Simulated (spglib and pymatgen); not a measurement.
```yaml
crystal:
  lattice:
    - [8.34324, 0.00000, 0.00000]
    - [0.00000, 7.64360, 0.00000]
    - [-0.74823, 0.00000, 15.20736]
  atoms:
    - { symbol: Li, position: [0.14315, 0.51136, 0.87696] }
    - { symbol: Li, position: [0.85685, 0.48864, 0.12304] }
    - { symbol: Li, position: [0.85685, 0.01136, 0.62304] }
    - { symbol: Li, position: [0.14315, 0.98864, 0.37696] }
    - { symbol: In, position: [0.30313, 0.67052, 0.10035] }
    - { symbol: In, position: [0.69687, 0.32948, 0.89965] }
    - { symbol: In, position: [0.69687, 0.17052, 0.39965] }
    - { symbol: In, position: [0.30313, 0.82948, 0.60035] }
    - { symbol: I, position: [0.31616, 0.82076, 0.93823] }
    - { symbol: I, position: [0.68384, 0.17924, 0.06177] }
    - { symbol: I, position: [0.68384, 0.32076, 0.56177] }
    - { symbol: I, position: [0.31616, 0.67924, 0.43823] }
    - { symbol: I, position: [0.82182, 0.65832, 0.93732] }
    - { symbol: I, position: [0.17818, 0.34168, 0.06268] }
    - { symbol: I, position: [0.17818, 0.15832, 0.56268] }
    - { symbol: I, position: [0.82182, 0.84168, 0.43732] }
    - { symbol: I, position: [0.05881, 0.82061, 0.19082] }
    - { symbol: I, position: [0.94119, 0.17939, 0.80918] }
    - { symbol: I, position: [0.94119, 0.32061, 0.30918] }
    - { symbol: I, position: [0.05881, 0.67939, 0.69082] }
    - { symbol: I, position: [0.58405, 0.67881, 0.19820] }
    - { symbol: I, position: [0.41595, 0.32119, 0.80180] }
    - { symbol: I, position: [0.41595, 0.17881, 0.30180] }
    - { symbol: I, position: [0.58405, 0.82119, 0.69820] }
```

Question: Give it as an XYZ file.

Answer: 
```xyz
24
Lattice="8.3432 0.0000 0.0000 0.0000 7.6436 0.0000 -0.7482 0.0000 15.2074" Properties=species:S:1:pos:R:3 pbc="T T T"
Li     0.5382     3.9086    13.3362
Li     7.0568     3.7350     1.8711
Li     6.6827     0.0868     9.4748
Li     0.9123     7.5568     5.7326
In     2.4540     5.1252     1.5261
In     5.1410     2.5184    13.6813
In     5.5151     1.3034     6.0776
In     2.0799     6.3402     9.1297
I      1.9358     6.2736    14.2680
I      5.6592     1.3700     0.9394
I      5.2851     2.4518     8.5430
I      2.3099     5.1918     6.6643
I      6.1553     5.0319    14.2542
I      1.4397     2.6117     0.9532
I      1.0656     1.2101     8.5569
I      6.5294     6.4335     6.6505
I      0.3479     6.2724     2.9019
I      7.2471     1.3712    12.3055
I      7.6212     2.4506     4.7018
I     -0.0262     5.1930    10.5056
I      4.7246     5.1886     3.0141
I      2.8704     2.4550    12.1933
I      3.2446     1.3668     4.5896
I      4.3505     6.2768    10.6178
```

The structure is the DFT-relaxed one (GGA, GGA+U or r2SCAN) of Materials Project entry mp-541001. (spglib and pymatgen; tolerance 0.01 Å.)
